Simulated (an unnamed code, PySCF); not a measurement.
Gas-phase reaction (SMILES): N#CC#N + 2 C (CH4) → 2 C#N (CHN) + CC (C2H6) [ethane]; bond separation energy.

Structures are relaxed separately at B3LYP-D3(BJ)/def2-TZVP in the unnamed code. Cores are frozen in the correlated levels unless marked. No spin-orbit coupling. Non-relativistic. Basis-set limits of correlation are two-point, X^-3; Hartree-Fock from the larger set. [CCSD(T)-MP2]/basis is that difference in the basis named. Unstable Hartree-Fock reference: N#CC#N. Thermal terms are rigid-rotor harmonic-oscillator values from B3LYP-D3(BJ) frequencies (PySCF) at 298.15 K and 1 atm. 1 Eh = 627.5095 kcal/mol.

| species | E, RI-MP2/CBS(cc-pVTZ,cc-pVQZ)+[CCSD(T)-MP2]/cc-pVTZ (unnamed code) (Eh) | E, PBE0-D4/def2-TZVPD (unnamed code + dftd4) (Eh) | H - E (Eh) | G - E (Eh) |
|---|---|---|---|---|
| N#CC#N | -185.43939 | -185.50529 | 0.02111 | -0.00609 |
| C#N (CHN) | -93.31963 | -93.34623 | 0.01984 | -0.00300 |
| C (CH4) | -40.46125 | -40.47492 | 0.04840 | 0.02728 |
| CC (C2H6) | -79.71807 | -79.75255 | 0.07887 | 0.05302 |

**Question.** Work out ΔE and ΔH, ΔG, ΔS and the equilibrium constant at 298.15 K at the first level, then ΔH at the second.

**Answer.** 
1. ΔE = [2×(-93.31963) + (-79.71807)] - [(-185.43939) + 2×(-40.46125)] = 0.00456 Eh = 2.9 kcal/mol at RI-MP2/CBS(cc-pVTZ,cc-pVQZ)+[CCSD(T)-MP2]/cc-pVTZ.
2. The terms H - E add up to 0.00064 Eh, so ΔH = (0.00456 + (0.00064))×627.5095 = 3.3 kcal/mol.
3. The terms G - E add up to -0.00145 Eh, so ΔG = 2.0 kcal/mol, and ΔS = (0.00064 - (-0.00145))×627509.5/298.15 = 4.4 cal/(mol K).
4. log10 K = -ΔG/(RT ln 10) = -1.5, with RT ln 10 = 1.3642 kcal/mol.
5. At PBE0-D4/def2-TZVPD the same steps give ΔE = 6.4 and ΔH = 6.8 kcal/mol, a shift of +3.5 from the first level.
6. Tabulated enthalpies of formation (N#CC#N 74.1 kcal/mol, ATcT 1.112; C#N (CHN) 30.9 kcal/mol, ATcT 1.112; C (CH4) -17.8 kcal/mol, ATcT 1.112; CC (C2H6) -20.0 kcal/mol, ATcT 1.112) give ΔH = 3.3, so the errors are +0.0 and +3.5 kcal/mol; the tables hold anharmonic motion, scalar relativity, which both levels lack, and core correlation, which the frozen-core level lacks.
